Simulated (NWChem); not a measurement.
Species: C3H4BFO; SMILES O=C1CB(F)C1

```xyz
10

O     -0.2081     2.2746     0.0000
C      0.0230     1.0914     0.0000
C      0.1483     0.0641     1.1557
B      0.0179    -1.0197     0.0000
F     -0.1643    -2.3270     0.0000
C      0.1483     0.0641    -1.1557
H      1.1504     0.0984     1.6105
H     -0.5822     0.1647     1.9660
H     -0.5822     0.1647    -1.9660
H      1.1504     0.0984    -1.6105
```
Atoms are numbered in this order, from 1.

Program: NWChem. Coordinates come from a B3LYP/6-31G* (spherical d) optimisation. Total energies of different functionals are on different scales.

| level | energy (Ha) | highest occupied level (eV) | orbital gap (eV) | dipole (D) |
|---|---|---|---|---|
| PBE/def2-TZVP | -316.4350 | -5.72 | 3.26 | 1.89 |
| B3LYP/def2-TZVP | -316.8051 | -7.00 | 5.30 | 2.01 |
| PBE0/def2-TZVP | -316.4491 | -7.24 | 5.78 | 1.98 |
| Hartree-Fock/def2-TZVP | -315.0766 | -10.92 | 13.24 | 2.30 |
| PW6B95/def2-TZVP | -317.1768 | -7.38 | 5.93 | 1.98 |
| BLYP/def2-TZVP | -316.7185 | -5.62 | 3.28 | 1.94 |
